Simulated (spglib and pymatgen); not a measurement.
Space group Fm-3m (No. 225); a = 6.1408 Å, b = 6.1408 Å, c = 6.1408 Å, α = 90.00°, β = 90.00°, γ = 90.00°

```tsv
atom	site	symmetry	x	y	z
Er	4a	m-3m	0.0000	0.0000	0.0000
Sb	4b	m-3m	0.5000	0.5000	0.5000
```

Task: List the spots of the zero-order Laue zone for the beam along [100].

Result: one of each Friedel pair, out to 0.98 1/Å (kinematic intensities, thin crystal, no double diffraction; above 0.5 % of the strongest):

```csv
hkl,g (1/Å),d (Å),I (%)
020,0.326,3.070,100
002,0.326,3.070,100
022,0.461,2.171,59
0 2 -2,0.461,2.171,59
040,0.651,1.535,32
004,0.651,1.535,32
042,0.728,1.373,25
0 4 -2,0.728,1.373,25
024,0.728,1.373,25
0 2 -4,0.728,1.373,25
044,0.921,1.086,15
0 4 -4,0.921,1.086,15
060,0.977,1.023,13
006,0.977,1.023,13
```

The structure is the DFT-relaxed one (GGA, GGA+U or r2SCAN) of Materials Project entry mp-2191. By spglib and pymatgen, symprec 0.01 Å.
